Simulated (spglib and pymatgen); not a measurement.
Simulated powder pattern, Co Kα, λ = 1.79026 Å (kinematic, ideal powder, no thermal factors, no anomalous dispersion; the 14 strongest lines at most, above 1 %, up to 2θ = 90°):

```json
[
 {"2θ (°)": "16.47", "I/Imax (%)": "11"},
 {"2θ (°)": "23.37", "I/Imax (%)": "12"},
 {"2θ (°)": "28.72", "I/Imax (%)": "100"},
 {"2θ (°)": "33.28", "I/Imax (%)": "98"},
 {"2θ (°)": "36.37", "I/Imax (%)": "10"},
 {"2θ (°)": "43.68", "I/Imax (%)": "6.6"},
 {"2θ (°)": "47.78", "I/Imax (%)": "69"},
 {"2θ (°)": "56.71", "I/Imax (%)": "41"},
 {"2θ (°)": "59.48", "I/Imax (%)": "23"},
 {"2θ (°)": "66.73", "I/Imax (%)": "8.0"},
 {"2θ (°)": "69.89", "I/Imax (%)": "10"},
 {"2θ (°)": "77.24", "I/Imax (%)": "15"},
 {"2θ (°)": "79.64", "I/Imax (%)": "28"},
 {"2θ (°)": "89.10", "I/Imax (%)": "21"}
]
```

Q: To which candidate does the pattern belong?
A. Cs2InGaI6, Fm-3m (No. 225), a = b = c = 12.2269 Å, α = β = γ = 90.00°
B. Cs2ScInI6, Fm-3m (No. 225), a = b = c = 12.5023 Å, α = β = γ = 90.00°
C. Cs2NaScI6, Fm-3m (No. 225), a = b = c = 12.0261 Å, α = β = γ = 90.00°
D. Cs2ScInBr6, Fm-3m (No. 225), a = b = c = 11.6850 Å, α = β = γ = 90.00°

A: B, Cs2ScInI6, Fm-3m (No. 225), a = b = c = 12.5023 Å, α = β = γ = 90.00°

Other candidates: Cs2ScInBr6, DFT-relaxed, Materials Project mp-1113520; Cs2NaScI6, DFT-relaxed, Materials Project mp-1112141; Cs2InGaI6, DFT-relaxed, Materials Project mp-1113095.

Structure: Materials Project mp-1113068, relaxed with DFT. Analysis: spglib and pymatgen, 0.01 Å.
